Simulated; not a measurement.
**Structural relaxation of random alloy of the zinc-blende AlAs-InAs line, x = 0.375 (64 atoms)**

How does random alloy of the zinc-blende AlAs-InAs line, x = 0.375 (64 atoms) relax, and what do bonds, charges and levels look like afterwards?

Program: an electronic-structure code. Level of theory: Kohn-Sham DFT, PBE, PAW (set soft_2), plane waves. Results are calculated unless marked as measured.

### Step 1. Set-up

The cell holds 64 atoms: 20 Al, 32 As and 12 In. Its edges and angles: a = 11.805 Å, b = 11.805 Å, c = 11.805 Å, α = 90.0°, β = 90.0°, γ = 90.0°. It derives from AlAs (zinc-blende AlAs-InAs) and InAs, repeated 2×2×2. Zinc-blende AlAs-InAs: 64 atoms, 12 of 32 Al sites given to In at random, cell and internal coordinates interpolated linearly between the end members (Vegard's rule); not relaxed, displaced by a Gaussian of 0.02 Å. Lattice constants are starting values near those of PBE.

What the set-up can't give: The host structure and its lattice constant were typed by rule, without a check against the phase diagram.

### Step 2. Single point at the start

A single point comes first, to see the forces before anything moves.

File input.yaml:

```yaml
crystal:
  lattice:
    - [11.805, 0.0, 0.0]
    - [0.0, 11.805, 0.0]
    - [0.0, 0.0, 11.805]
  atoms:
    - { symbol: Al, position: [0.00275, 0.99896, 0.99911] }
    - { symbol: As, position: [0.12318, 0.12647, 0.1211] }
    - { symbol: In, position: [0.00296, 0.24871, 0.25054] }
    - { symbol: As, position: [0.12458, 0.37748, 0.37151] }
    - { symbol: In, position: [0.24945, 0.99935, 0.25192] }
    - { symbol: As, position: [0.37314, 0.12471, 0.37351] }
    - { symbol: Al, position: [0.25007, 0.25099, 0.99814] }
    - { symbol: As, position: [0.37694, 0.37653, 0.12585] }
    - { symbol: Al, position: [0.00153, 0.99884, 0.49979] }
    - { symbol: As, position: [0.12341, 0.12455, 0.6259] }
    - { symbol: Al, position: [0.99883, 0.24933, 0.74884] }
    - { symbol: As, position: [0.12357, 0.37386, 0.87498] }
    - { symbol: In, position: [0.24811, 0.0004, 0.75281] }
    - { symbol: As, position: [0.37626, 0.12467, 0.8735] }
    - { symbol: Al, position: [0.24873, 0.25287, 0.50009] }
    - { symbol: As, position: [0.37392, 0.37532, 0.62856] }
    - { symbol: In, position: [0.0002, 0.50105, 0.00051] }
    - { symbol: As, position: [0.1244, 0.62306, 0.12441] }
    - { symbol: Al, position: [0.99965, 0.75099, 0.25142] }
    - { symbol: As, position: [0.12658, 0.87548, 0.3765] }
    - { symbol: In, position: [0.24872, 0.50212, 0.25087] }
    - { symbol: As, position: [0.37449, 0.62583, 0.37487] }
    - { symbol: In, position: [0.25192, 0.75257, 0.0037] }
    - { symbol: As, position: [0.37263, 0.87255, 0.12415] }
    - { symbol: Al, position: [0.00027, 0.50148, 0.50053] }
    - { symbol: As, position: [0.12157, 0.62448, 0.6264] }
    - { symbol: Al, position: [0.00039, 0.75129, 0.74962] }
    - { symbol: As, position: [0.12466, 0.87532, 0.87569] }
    - { symbol: In, position: [0.25034, 0.5002, 0.74886] }
    - { symbol: As, position: [0.37564, 0.62521, 0.87691] }
    - { symbol: Al, position: [0.25203, 0.75031, 0.49936] }
    - { symbol: As, position: [0.37392, 0.87572, 0.62513] }
    - { symbol: Al, position: [0.49942, 7.0e-05, 0.99895] }
    - { symbol: As, position: [0.62618, 0.12424, 0.12707] }
    - { symbol: Al, position: [0.50068, 0.25101, 0.24815] }
    - { symbol: As, position: [0.62529, 0.37625, 0.37338] }
    - { symbol: In, position: [0.74955, 6.0e-05, 0.24767] }
    - { symbol: As, position: [0.87553, 0.12643, 0.37354] }
    - { symbol: Al, position: [0.75059, 0.24778, 0.99993] }
    - { symbol: As, position: [0.87226, 0.3769, 0.12569] }
    - { symbol: In, position: [0.49996, 0.99869, 0.50216] }
    - { symbol: As, position: [0.62833, 0.12185, 0.62709] }
    - { symbol: Al, position: [0.50276, 0.25057, 0.74797] }
    - { symbol: As, position: [0.62646, 0.37469, 0.87398] }
    - { symbol: In, position: [0.74792, 0.00093, 0.75134] }
    - { symbol: As, position: [0.87394, 0.12588, 0.87306] }
    - { symbol: In, position: [0.75136, 0.25008, 0.49968] }
    - { symbol: As, position: [0.87483, 0.37647, 0.62627] }
    - { symbol: Al, position: [0.5009, 0.50023, 0.00013] }
    - { symbol: As, position: [0.62605, 0.62539, 0.12616] }
    - { symbol: Al, position: [0.49947, 0.74587, 0.25176] }
    - { symbol: As, position: [0.62871, 0.87575, 0.37483] }
    - { symbol: Al, position: [0.74977, 0.4998, 0.25003] }
    - { symbol: As, position: [0.8731, 0.62412, 0.37331] }
    - { symbol: Al, position: [0.75042, 0.7495, 0.00084] }
    - { symbol: As, position: [0.8747, 0.87667, 0.12536] }
    - { symbol: Al, position: [0.50371, 0.49679, 0.4989] }
    - { symbol: As, position: [0.62653, 0.62928, 0.62458] }
    - { symbol: In, position: [0.50007, 0.74962, 0.75226] }
    - { symbol: As, position: [0.62451, 0.87615, 0.87446] }
    - { symbol: Al, position: [0.74784, 0.50053, 0.75085] }
    - { symbol: As, position: [0.87719, 0.62481, 0.87395] }
    - { symbol: Al, position: [0.75095, 0.75041, 0.50048] }
    - { symbol: As, position: [0.87488, 0.87697, 0.62563] }
kpoints:
  mp_grid: { grid: [2, 2, 2] }
hamiltonian:
  xc: pbe
scf:
  occupations: { method: fermi_dirac, width: 0.1 }
output:
  forces: true
```

Command:

```
$ dft run input.yaml --threads 6 --pin off --max-ram 76800MiB --backend cuda --events-out ev --progress --plain --runs-dir out
```

Numbers of over 12 decimals in the logs are rounded to 6 here.

The log of the run:

```text
Engine: dft, x86_64-unknown-linux-gnu
Pseudopotentials: kind: paw
Pseudopotential: Al, paw, valence charge 3, recommended cutoff 420 eV (normal), Al.paw
Pseudopotential: As, paw, valence charge 15, recommended cutoff 420 eV (normal), As.paw
Pseudopotential: In, paw, valence charge 13, recommended cutoff 420 eV (normal), In.paw
[... 5 lines on functional and potentials left out ...]
concurrent solve slots: 4 of 6 are kept, ahead of what memory takes: no pass of the eigensolver takes more rounds on 4
device memory: the entry about to start is reckoned to put 18.7 GiB on a device that reports 57.3 GiB free
GPU FFT provider: cuFFT
GPU libraries: cuBLAS 13.8.2, cuFFT 12.4.0, cuSOLVER 12.3.4
Crystal: 64 atoms, lattice volume = 1645.121 Å³
Basis set: ecut = 420 eV, 32231 PW (Γ), exchange–correlation on 160×160×160 points (8 copies of the dense FFT grid, shifted against one another)
Bands: 412, of which v1, the nominal top of the filled ones, is band 348 counted from 1 (347 counted from 0)
Symmetry: 1 space group operations
Space group: P1 (ITA 1), of the structure as read, at distance tolerance 1.2e-4 Å
k-points: 8
[... 7 lines on functional and potentials left out ...]
Initial density: superposition of atomic densities (neutral atoms: chi_scale 0, normalization atom), corrected by the library's trained network
Initial wavefunctions: pseudopotential atomic-orbital guess
GPU buffer pool allocated for 512000 grid points (all kernels)
GPU transforms: local potential and band sums: pruned to the plane-wave sphere, on 80×80×80
Functional: x = pbe(κ = 0.804, μ = 0.219515), c = pbe(β = 0.066725)
SCF iter   1: F=—  HF=-233341.668090 eV  |F-HF|=—  |Δ(HF+E_count)|=         —  Δρ=2.11e-3  dr2=1.63e-1  ethr=1.77e-3  ⟨swp⟩=6.1  Hψ=12925  notcnv=0
preconditioner: auto → Resta (q_TF=auto, 2.364 Å⁻¹)  ε∞=3.6  [insulator: Δε(μ)=0.713 eV  Ē_g=11.074 eV  σ=0.100 eV  W_gap=0.93  n_scr=364 (ndim 8)  ℏωp=17.8 eV  f_vac=0.041  D(μ)=0.27/eV (n_scr^D=0)  ε∞_Penn≈3.6]
SCF iter   2: F=—  HF=-233341.625297 eV  |F-HF|=—  |Δ(HF+E_count)|=   4.28e-2  Δρ=9.91e-4  dr2=3.41e-2  ethr=2.35e-5  ⟨swp⟩=2.0  Hψ=4216  notcnv=0  defer=9
SCF iter   3: F=—  HF=-233341.620864 eV  |F-HF|=—  |Δ(HF+E_count)|=   4.43e-3  Δρ=2.79e-4  dr2=2.43e-3  ethr=4.91e-6  ⟨swp⟩=2.0  Hψ=4152  notcnv=0  defer=8
automatic band count: iteration 3 solves 409 bands in place of 412: the levels show a gap, and the empty bands left out lie too high to hold charge; the band table lists the bands solved (type scf.n_extra_bands for more)
SCF iter   4: F=—  HF=-233341.622903 eV  |F-HF|=—  |Δ(HF+E_count)|=   2.04e-3  Δρ=1.11e-4  dr2=4.98e-4  ethr=3.50e-7  ⟨swp⟩=2.0  Hψ=5931  notcnv=0  defer=8
SCF iter   5: F=—  HF=-233341.620290 eV  |F-HF|=—  |Δ(HF+E_count)|=   2.61e-3  Δρ=5.00e-5  dr2=6.43e-5  ethr=7.15e-8  ⟨swp⟩=2.0  Hψ=5931  notcnv=0  defer=8
SCF iter   6: F=—  HF=-233341.623936 eV  |F-HF|=—  |Δ(HF+E_count)|=   3.65e-3  Δρ=1.43e-5  dr2=3.92e-6  ethr=9.24e-9  ⟨swp⟩=2.0  Hψ=5932  notcnv=0  defer=8
SCF iter   7: F=—  HF=-233341.623944 eV  |F-HF|=—  |Δ(HF+E_count)|=   8.79e-6  Δρ=4.80e-6  dr2=6.01e-7  ethr=5.64e-10  ⟨swp⟩=2.0  Hψ=5932  notcnv=0  defer=8
SCF iter   8: F=-233341.623945 eV  HF=-233341.623945 eV  |F-HF|=4.13e-8  |Δ(HF+E_count)|=   5.96e-7  Δρ=1.29e-6  dr2=3.01e-8  ethr=1.44e-11  ⟨swp⟩=4.0  Hψ=11658  notcnv=0
SCF 1 converged in 8 iterations: F = -233341.623945 eV  dr2 = 3.01e-8
  greatest PAW one-centre occupation: 0.999 electrons in one spin orbital (limit 2), on the As atom at site 41 (counted from 0), in its partial waves of l = 2
SCF converged after 8 iterations
Free energy (F): -233341.623945 eV
Harris-Foulkes:  -233341.623945 eV  (|F-HF|=4.13e-8)
Internal energy: -233341.610309 eV  (E = F + TS)
E sigma→0 (E₀):  -233341.617127 eV
Entropy (-TS):   -0.013636 eV (-0.213 meV/atom)
Fermi energy:    6.958451 eV
--- Per-component energies (eV) ---
  E_band       = -9452.369181
  E_kinetic    = 6661.973575
  E_local      = -87683.175006  (includes V_loc(G=0)·N_el)
  E_nonlocal   = -16843.404162
  E_hartree    = 44510.477022
  E_xc         = -5899.093452
  E_vxc        = -4290.080932  (∫ρ·V_xc dr)
  E_paw        = -117949.195032  (= ΣΔE_a)
  E_vpaw       = 3681.369197  (= ΣTr[D̂ρ^β])
  E_aug_tail   = 0.000520  (compensation charges beyond the density's cutoff)
  E_ewald      = -56139.193773
  E_smearing   = -0.013636  (= −TS)
  E_closure    = -0.000000  (closes the sum)
  Σ components = -233341.623945   (vs F -233341.623945, Δ=0.00e0)
--- Forces (eV/Å), atoms counted from 1 ---
  atom   1  Al    -0.37541284     0.14924500    -0.06345533
  atom   2  As     0.46476083    -0.30709759    -1.17071081
  atom   3  In    -0.43123059     0.24448944    -0.29451453
  atom   4  As    -0.01891259    -0.10403187     1.95675692
  atom   5  In    -0.13657226     0.18088871    -0.58222288
  atom   6  As     0.37982289     1.62271154     0.33351928
  atom   7  Al     0.13075946    -0.00681014     0.04069456
  atom   8  As     0.45834709    -0.71612684    -0.79242404
  atom   9  Al    -0.21769554     0.16693901     0.00191034
  atom  10  As    -0.58294539     0.80579045    -0.85218007
  atom  11  Al     0.00506008     0.10752789     0.06675898
  atom  12  As     0.11672837    -1.29761337    -0.11199767
  atom  13  In     0.10007319     0.02043825    -0.29661448
  atom  14  As     0.76878023     0.88672326     0.79976199
[...]
atom  63  Al     0.13533347     0.06029205    -0.10556820
  atom  64  As     0.73535336    -0.79213603    -0.72792974
  max |Σ_I F_I| component: 6.38e-6 eV/Å
```

Run time: 5.1 s. Hardware: 1 × NVIDIA H100 80GB HBM3 with 6 threads of AMD EPYC 7R13 (Zen 3), shared host; peak memory 1.4 GiB; 10 s of CPU time.

That memory is the host's; the program planned up to 18.7 GiB on the GPU.

Read from the output:

```
free energy            : -233341.6239 eV
free energy per atom   : -3645.9629 eV/atom
SCF cycles             : 8
r.m.s. force component : 0.5995 eV/Å
longest force          : 2.246 eV/Å
Fermi energy           : 6.958 eV
```

The r.m.s. force component of 0.60 eV/Å sets the starting point.

Length of the force by element:

| element | coordination | atoms | mean length of the force (eV/Å) | spread | least | most |
| --- | --- | --- | --- | --- | --- | --- |
| Al | all | 20 | 0.222 | 0.109 | 0.0733 | 0.466 |
| As | all | 32 | 1.35 | 0.451 | 0.145 | 2.25 |
| In | all | 12 | 0.464 | 0.196 | 0.164 | 0.949 |

### Step 3. Cell and atoms relaxed

Cell and atoms are freed together, to release stress as well as forces.

input.yaml, as its differences from that of step 2:

```diff
@@ -15 +15,5 @@
   forces: true
+relax:
+  f_tol: 0.04
+  max_steps: 150
+  cell: {}
```

The log of the run:

```text
[...]
GPU FFT provider: cuFFT
GPU libraries: cuBLAS 13.8.2, cuFFT 12.4.0, cuSOLVER 12.3.4
Crystal: 64 atoms, lattice volume = 1645.121 Å³
Basis set: ecut = 420 eV, 32231 PW (Γ), exchange–correlation on 160×160×160 points (8 copies of the dense FFT grid, shifted against one another)
Bands: 418, of which v1, the nominal top of the filled ones, is band 348 counted from 1 (347 counted from 0)
Symmetry: 1 space group operations
[...]
k-points: 8
[...]
GPU buffer pool allocated for 512000 grid points (all kernels)
[...]
SCF iter   1: F=—  HF=-233341.667861 eV  |F-HF|=—  |Δ(HF+E_count)|=         —  Δρ=2.12e-3  dr2=1.64e-1  ethr=1.77e-3  ⟨swp⟩=6.1  Hψ=13337  notcnv=0  defer=1
[...]
SCF iter   8: F=-233341.623945 eV  HF=-233341.623945 eV  |F-HF|=4.12e-8  |Δ(HF+E_count)|=   5.99e-7  Δρ=1.31e-6  dr2=3.21e-8  ethr=1.44e-11  ⟨swp⟩=2.1  Hψ=12094  notcnv=0
SCF 1 converged in 8 iterations: F = -233341.623945 eV  dr2 = 3.21e-8
[...]
relax step   1: F+E_penalty+E_count = -233341.62394498 eV  Δ(F+E_penalty+E_count) = +0.000e0 eV  max|allowed force component| = 2.073e0 eV/Å  Δτ_max = 0.0000 Å  P = +0.485 GPa  Ω = 1645.121 Å³  (8 SCF iters, dr2 threshold 1.00e-7 eV, accepted)
[...]
relax step   2: F+E_penalty+E_count = -233344.95811469 eV  Δ(F+E_penalty+E_count) = -3.334e0 eV  max|allowed force component| = 1.966e-1 eV/Å  Δτ_max = 0.1948 Å  P = -0.633 GPa  Ω = 1654.093 Å³  energy of the carried Pulay correction = -1.716e-3 eV  (7 SCF iters, dr2 threshold 6.40e-6 eV, accepted)
[...]
relax step   3: F+E_penalty+E_count = -233345.09706145 eV  Δ(F+E_penalty+E_count) = -1.389e-1 eV  max|allowed force component| = 4.895e-2 eV/Å  Δτ_max = 0.0567 Å  P = -0.028 GPa  Ω = 1635.886 Å³  energy of the carried Pulay correction = +1.776e-3 eV  (6 SCF iters, dr2 threshold 2.42e-6 eV, accepted)
[...]
relax step   4: F+E_penalty+E_count = -233345.10054415 eV  Δ(F+E_penalty+E_count) = -3.483e-3 eV  max|allowed force component| = 4.823e-3 eV/Å  Δτ_max = 0.0091 Å  P = +0.000 GPa  Ω = 1635.156 Å³  energy of the carried Pulay correction = +1.917e-3 eV  (6 SCF iters, dr2 threshold 1.50e-7 eV, accepted)
[...]
relax step   5: F+E_penalty+E_count = -233345.09898295 eV  Δ(F+E_penalty+E_count) = +1.561e-3 eV  max|allowed force component| = 4.821e-3 eV/Å  Δτ_max = 0.0000 Å  P = -0.002 GPa  Ω = 1635.156 Å³  stress off target by 7.74e-3 GPa  SCF on the basis re-selected at this cell (its energy is not comparable with the rows above)  (5 SCF iters)
basis re-selected at this cell: Δ(F+E_penalty+E_count) = +1.561e-3 eV, ΔP = -0.002 GPa vs the last step (what re-selecting the basis moved, of the pressure what is left beyond the Pulay correction that the steps carried, after the strain that the cell walked since its last selection, [...]
SCF converged after 5 iterations
Free energy (F): -233345.098983 eV
[...]
Internal energy: -233345.088141 eV  (E = F + TS)
E sigma→0 (E₀):  -233345.093562 eV
Entropy (-TS):   -0.010842 eV (-0.169 meV/atom)
Fermi energy:    7.016024 eV
[...]
--- Forces (eV/Å), atoms counted from 1 ---
  atom   1  Al    -0.00124266    -0.00046882     0.00003497
  atom   2  As    -0.00002997    -0.00039476     0.00173949
  atom   3  In     0.00089550     0.00135852    -0.00047235
  atom   4  As     0.00035726    -0.00051722     0.00056597
  atom   5  In     0.00182877    -0.00028323    -0.00191221
  atom   6  As    -0.00088172     0.00158027     0.00009075
  atom   7  Al    -0.00175756     0.00264823    -0.00197904
  atom   8  As    -0.00124601    -0.00234495     0.00013613
  atom   9  Al     0.00033492     0.00065263     0.00002481
  atom  10  As     0.00044646    -0.00068384     0.00073513
  atom  11  Al    -0.00173483     0.00040666    -0.00341175
  atom  12  As     0.00135960     0.00016782     0.00253880
  atom  13  In     0.00241996    -0.00305027    -0.00301666
  atom  14  As    -0.00104431    -0.00116049     0.00307393
[...]
atom  63  Al    -0.00243707     0.00100843    -0.00102159
  atom  64  As     0.00030285    -0.00109220    -0.00075601
  max |Σ_I F_I| component: 4.02e-6 eV/Å
--- Stress (GPa, compression-positive) ---
       -0.002196      -0.006315      -0.000520
       -0.006315      -0.000551       0.000721
       -0.000520       0.000721      -0.002504
  P = ⅓ Tr σ = -0.0017 GPa (-0.017 kbar)
--- Band table (eV; the first three rows and the last of 8) ---
[...]
--- Relaxed structure (4 steps of the walk, 4 accepted, 1 SCFs on fresh bases) ---
  F+E_penalty+E_count = -233345.09898295 eV   max|allowed force component| = 4.821e-3 eV/Å   (the final SCF, on the basis selected at the relaxed cell)
  cell:  # Å, volume = 1635.1557 Å³
    - [11.781017, -0.00147031, 0.00148848]
    - [-0.00147031, 11.780618, 0.000967836]
    - [0.00148848, 0.000967836, 11.781708]
  atoms:
    - { symbol: Al, position: [-0.00220532, 1.000227, 0.997318] }
    - { symbol: As, position: [0.126206, 0.123760, 0.110436] }
    - { symbol: In, position: [0.000655243, 0.249883, 0.249923] }
    - { symbol: As, position: [0.124127, 0.377706, 0.389613] }
[...]
- { symbol: As, position: [0.877891, 0.868925, 0.617344] }
```

It took 19 s on 1 × NVIDIA H100 80GB HBM3 with 6 threads; peak memory 1.6 GiB; 48 s of CPU time.

That memory is the host's; the program planned up to 18.8 GiB on the GPU.

The program notes that the band table was not solved further than the SCF left it.

Relaxation path:

| step | energy less that of the first step (eV) | largest force component (eV/Å) | pressure (GPa) | volume (Å³) |
| --- | --- | --- | --- | --- |
| 1 | 0.0000 | 2.0727 | 0.49 | 1645.12 |
| 2 | -3.3342 | 0.1966 | -0.63 | 1654.09 |
| 3 | -3.4731 | 0.0489 | -0.03 | 1635.89 |
| 4 | -3.4766 | 0.0048 | 0.00 | 1635.16 |
| 5* | -3.4750 | 0.0048 | 0.00 | 1635.16 |

Relaxation steps marked * repeat the geometry before them on a plane-wave basis chosen anew for their cell, so energy and pressure can jump there.

| cell as run | before | after | change |
| --- | --- | --- | --- |
| a (Å) | 11.805 | 11.781 | -0.2 % |
| b (Å) | 11.805 | 11.781 | -0.2 % |
| c (Å) | 11.805 | 11.782 | -0.2 % |
| β (°) | 90.00 | 89.99 | -0.0 % |
| γ (°) | 90.00 | 90.01 | +0.0 % |
| volume (Å³/atom) | 25.71 | 25.55 | -0.6 % |

The atoms that moved most (Å, as changes of fractional coordinates times the final cell):

| atom | dx | dy | dz | length |
| --- | --- | --- | --- | --- |
| As24 | 0.222 | 0.041 | 0.047 | 0.231 |
| As4 | -0.005 | 0.003 | 0.213 | 0.213 |
| As58 | 0.088 | -0.162 | -0.088 | 0.204 |
| As6 | 0.008 | 0.198 | -0.008 | 0.198 |
| As62 | -0.139 | 0.098 | -0.090 | 0.193 |
| As16 | 0.124 | -0.072 | -0.125 | 0.190 |
| As60 | 0.015 | -0.002 | 0.179 | 0.180 |
| As52 | -0.013 | -0.178 | 0.015 | 0.179 |

The relaxation changed the energy by -54.3 meV/atom, and atoms moved by 0.12 Å r.m.s., 0.23 Å at most.

(Continued in part 2 of 3.)

[Logs are printed without paths, hosts, clocks, repeated set-up lines and the standing remarks that a program may print on its own settings, such as how far it seeks lower states.]

[Hosts, paths, dates, database ids (printed as entryN), source tags and the programs' standing remarks are cut or masked in the printed files.]
